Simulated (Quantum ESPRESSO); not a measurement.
# Input and output of a self-consistent single point for RuS2 (Pa-3, 12 atoms in the cell) (Quantum ESPRESSO)

Level of theory: PBE, PseudoDojo standard norm-conserving (PBE) pseudopotentials (plane waves; Quantum ESPRESSO).

This input was run:

```fortran
&control
  calculation = 'scf'
  prefix = 'RuS2'
  outdir = './tmp/'
  pseudo_dir = './'
  tprnfor = .true.
  tstress = .true.
/
&system
  ibrav = 1
  celldm(1) = 10.4796425200
  nat = 12
  ntyp = 2
  ecutwfc = 85
  occupations = 'smearing'
  smearing = 'gaussian'
  degauss = 0.0036749
/
&electrons
  conv_thr = 1.0d-9
/
ATOMIC_SPECIES
Ru   101.0700  Ru.upf
S     32.0600  S.upf
ATOMIC_POSITIONS crystal
Ru    0.0000000000    0.5000000000    0.5000000000
Ru    0.5000000000    0.5000000000    0.0000000000
Ru    0.5000000000    0.0000000000    0.5000000000
Ru    0.0000000000    0.0000000000    0.0000000000
S     0.3882000000    0.1118000000    0.8882000000
S     0.6118000000    0.8882000000    0.1118000000
S     0.1118000000    0.8882000000    0.3882000000
S     0.8882000000    0.1118000000    0.6118000000
S     0.8882000000    0.3882000000    0.1118000000
S     0.1118000000    0.6118000000    0.8882000000
S     0.6118000000    0.6118000000    0.6118000000
S     0.3882000000    0.3882000000    0.3882000000
K_POINTS automatic
3 3 3  0 0 0
```

Output, abridged:

```
     G-vector sticks info
     --------------------
     sticks:   dense  smooth     PW     G-vecs:    dense   smooth      PW
     Sum        2965    2965    793               121865   121865   17071

     bravais-lattice index     =            1
     lattice parameter (alat)  =      10.4796  a.u.
     unit-cell volume          =    1150.9048 (a.u.)^3
     number of atoms/cell      =           12
     number of atomic types    =            2
     number of electrons       =       112.00
     number of Kohn-Sham states=           67
     kinetic-energy cutoff     =      85.0000  Ry
     charge density cutoff     =     340.0000  Ry
     scf convergence threshold =      1.0E-09
     mixing beta               =       0.7000
     number of iterations used =            8  plain     mixing
     Exchange-correlation= PBE
                           (   1   4   3   4   0   0   0)

     crystal axes: (cart. coord. in units of alat)
               a(1) = (   1.000000   0.000000   0.000000 )
               a(2) = (   0.000000   1.000000   0.000000 )
               a(3) = (   0.000000   0.000000   1.000000 )

     reciprocal axes: (cart. coord. in units 2 pi/alat)
               b(1) = (  1.000000  0.000000  0.000000 )
               b(2) = (  0.000000  1.000000  0.000000 )
               b(3) = (  0.000000  0.000000  1.000000 )

     ./Ru.upf
     Pseudo is Norm-conserving + core correction, Zval = 16.0
     Using radial grid of 1584 points,  6 beta functions with:

     ./S.upf
     Pseudo is Norm-conserving + core correction, Zval =  6.0
     Using radial grid of 1148 points,  6 beta functions with:

     atomic species   valence    mass     pseudopotential
     Ru               16.00   101.07000     Ru( 1.00)
     S                 6.00    32.06000     S ( 1.00)

     24 Sym. Ops., with inversion, found (18 have fractional translation)

   Cartesian axes

     site n.     atom                  positions (alat units)
         1        Ru     tau(   1) = (   0.0000000   0.5000000   0.5000000  )
         2        Ru     tau(   2) = (   0.5000000   0.5000000   0.0000000  )
         3        Ru     tau(   3) = (   0.5000000   0.0000000   0.5000000  )
         4        Ru     tau(   4) = (   0.0000000   0.0000000   0.0000000  )
         5        S      tau(   5) = (   0.3882000   0.1118000   0.8882000  )
         6        S      tau(   6) = (   0.6118000   0.8882000   0.1118000  )
         7        S      tau(   7) = (   0.1118000   0.8882000   0.3882000  )
         8        S      tau(   8) = (   0.8882000   0.1118000   0.6118000  )
         9        S      tau(   9) = (   0.8882000   0.3882000   0.1118000  )
        10        S      tau(  10) = (   0.1118000   0.6118000   0.8882000  )
        11        S      tau(  11) = (   0.6118000   0.6118000   0.6118000  )
        12        S      tau(  12) = (   0.3882000   0.3882000   0.3882000  )

     number of k points=     4  Gaussian smearing, width (Ry)=  0.0037
                       cart. coord. in units 2pi/alat
        k(    1) = (   0.0000000   0.0000000   0.0000000), wk =   0.0740741
        k(    2) = (   0.0000000   0.0000000   0.3333333), wk =   0.4444444
        k(    3) = (   0.0000000   0.3333333   0.3333333), wk =   0.8888889
        k(    4) = (   0.3333333   0.3333333   0.3333333), wk =   0.5925926

     Dense  grid:   121865 G-vectors     FFT dimensions: (  64,  64,  64)

     Initial potential from superposition of free atoms

     starting charge     111.9966, renormalised to     112.0000

     Self-consistent Calculation

     iteration #  1     ecut=    85.00 Ry     beta= 0.70
     Davidson diagonalization with overlap
     ethr =  1.00E-02,  avg # of iterations =  3.2

     Threshold (ethr) on eigenvalues was too large:
     Diagonalizing with lowered threshold

     Davidson diagonalization with overlap
     ethr =  4.13E-04,  avg # of iterations =  3.8

     total energy              =    -984.91134432 Ry
     estimated scf accuracy    <       0.62299449 Ry

     iteration #  2     ecut=    85.00 Ry     beta= 0.70
     Davidson diagonalization with overlap
     ethr =  5.56E-04,  avg # of iterations =  3.0

     total energy              =    -984.78091766 Ry
     estimated scf accuracy    <       2.27178728 Ry

     iteration #  3     ecut=    85.00 Ry     beta= 0.70
     Davidson diagonalization with overlap
     ethr =  5.56E-04,  avg # of iterations =  3.0

     total energy              =    -985.17350480 Ry
     estimated scf accuracy    <       0.01785747 Ry

   [... 5 blocks of this kind left out ...]

     iteration #  9     ecut=    85.00 Ry     beta= 0.70
     Davidson diagonalization with overlap
     ethr =  3.01E-11,  avg # of iterations =  2.0

     total energy              =    -985.17740389 Ry
     estimated scf accuracy    <          9.4E-09 Ry

     iteration # 10     ecut=    85.00 Ry     beta= 0.70
     Davidson diagonalization with overlap
     ethr =  8.41E-12,  avg # of iterations =  2.2

     End of self-consistent calculation

          k = 0.0000 0.0000 0.0000 ( 15275 PWs)   bands (ev):

   -57.6689 -57.6676 -57.6676 -57.6676 -27.8244 -27.8244 -27.8244 -27.8128
   -27.8128 -27.8089 -27.8089 -27.8089 -27.5991 -27.5952 -27.5952 -27.5952
    -2.3503  -0.8079  -0.8079  -0.8079   2.2398   2.2398   2.2398   3.3348
     7.1268   7.1268   7.1268   8.7834   8.7834   8.7834   9.0612   9.0612
     9.0612   9.2916   9.5511   9.5511   9.6347   9.6347   9.9839   9.9839
     9.9839  11.5913  11.5913  11.5913  12.3894  12.3894  12.3894  13.3428
    13.3428  13.4728  13.4728  13.4728  13.5697  13.5697  13.5697  13.9009
    14.8598  16.9458  16.9458  16.9458  17.0344  17.0344  17.0344  19.2609
    19.2609  19.2609  19.5498

          k = 0.0000 0.0000 0.3333 ( 15227 PWs)   bands (ev):

   -57.6686 -57.6679 -57.6676 -57.6676 -27.8218 -27.8217 -27.8215 -27.8157
   -27.8118 -27.8116 -27.8115 -27.8099 -27.5983 -27.5963 -27.5955 -27.5955
    -1.9762  -1.1852  -0.6829  -0.6783   2.1070   2.1765   2.2581   2.7463
     7.1663   7.2035   7.2748   7.8155   8.0875   8.5600   9.1297   9.1500
     9.1930   9.2104   9.3694   9.6164   9.6637   9.9255  10.5984  10.6292
    10.7721  11.0064  11.4901  11.9796  12.7609  12.9108  12.9530  13.2758
    13.3123  13.3301  13.4465  13.5246  13.6630  13.8248  13.9861  14.0439
    15.9267  16.3185  16.8375  16.8918  17.0355  17.0947  17.5114  17.7309
    18.3973  18.5962  18.7946

   [... 2 blocks of this kind left out ...]

     the Fermi energy is    14.5501 ev

!    total energy              =    -985.17740389 Ry
     estimated scf accuracy    <          5.4E-11 Ry
     smearing contrib. (-TS)   =      -0.00000000 Ry
     internal energy E=F+TS    =    -985.17740389 Ry

     The total energy is F=E-TS. E is the sum of the following terms:
     one-electron contribution =    -268.51486640 Ry
     hartree contribution      =     200.14343354 Ry
     xc contribution           =    -188.05820082 Ry
     ewald contribution        =    -728.74777021 Ry

     convergence has been achieved in  10 iterations

     Forces acting on atoms (cartesian axes, Ry/au):

     atom    1 type  1   force =     0.00000000    0.00000000    0.00000000
     atom    2 type  1   force =    -0.00000000    0.00000000   -0.00000000
     atom    3 type  1   force =     0.00000000    0.00000000    0.00000000
     atom    4 type  1   force =    -0.00000000    0.00000000    0.00000000
     atom    5 type  2   force =    -0.00542840    0.00542840   -0.00542840
     atom    6 type  2   force =     0.00542840   -0.00542840    0.00542840
     atom    7 type  2   force =     0.00542840   -0.00542840   -0.00542840
     atom    8 type  2   force =    -0.00542840    0.00542840    0.00542840
     atom    9 type  2   force =    -0.00542840   -0.00542840    0.00542840
     atom   10 type  2   force =     0.00542840    0.00542840   -0.00542840
     atom   11 type  2   force =     0.00542840    0.00542840    0.00542840
     atom   12 type  2   force =    -0.00542840   -0.00542840   -0.00542840

     Total force =     0.026594     Total SCF correction =     0.000009

          total   stress  (Ry/bohr**3)                   (kbar)     P=      110.63
   0.00075204   0.00000000   0.00000000          110.63        0.00        0.00
   0.00000000   0.00075204   0.00000000            0.00      110.63        0.00
   0.00000000   0.00000000   0.00075204            0.00        0.00      110.63

   JOB DONE.
```

The run converged in 10 iterations.

The starting cell comes from a database of computed structures (which also holds hypothetical and non-ambient phases and stackings), without a prior relaxation at this level. Its lattice was rescaled by a random factor within 2.5 % of one. With a pressure of about 11 GPa the cell is away from its equilibrium volume at this level.

Cost on one core of a shared machine: roughly 60 s.
